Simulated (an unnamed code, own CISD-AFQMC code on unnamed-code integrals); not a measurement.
H2SSi, SMILES `[SiH]S` (excited triplet; H–Si–S–H torsion 93°) (charge 0, multiplicity 3). This triplet is an excited state, 1.55 eV above the relaxed singlet at the level composite: frozen-core CCSD(T) with HF/cc-pV5Z and the correlation energy extrapolated as X^-3 from cc-pVQZ and cc-pV5Z, plus phaseless AFQMC minus CCSD(T) in cc-pVTZ // PBE0-D3(BJ)/def2-TZVP (unnamed code), with a statistical error of ±0.01 eV.

Cartesian coordinates (Å):
SMILES: [SiH]S
```xyz
4

Si     0.8466     0.5634     0.2018
S     -1.0537    -0.2393     0.6648
H      1.8772    -0.3615    -0.3654
H     -1.6701     0.0375    -0.5012
```
Charge 0, spin multiplicity 3.

Frozen-core energies in cc-pVDZ from the unnamed code at a geometry from PBE0-D3(BJ)/def2-TZVP; the HF reference has <S^2> = 2.01 and the T1 diagnostic is 0.020.

```
level                                                                             energy (Ha)  difference from CCSDTQ (mHa)
--------------------------------------------------------------------------------  -----------  ----------------------------
HF                                                                                 -687.57987                        239.73
MP2                                                                                -687.77883                         40.77
CCSD                                                                               -687.81139                          8.21
CCSD(T)                                                                            -687.81806                          1.54
CCSDT                                                                              -687.81912                          0.48
CCSDT(Q)                                                                           -687.81961                         -0.01
phaseless AFQMC, CISD trial (own CISD-AFQMC code on the unnamed code integrals; ±0.22 mHa)   -687.81940                          0.20
CCSDTQ                                                                             -687.81960                          0.00
```
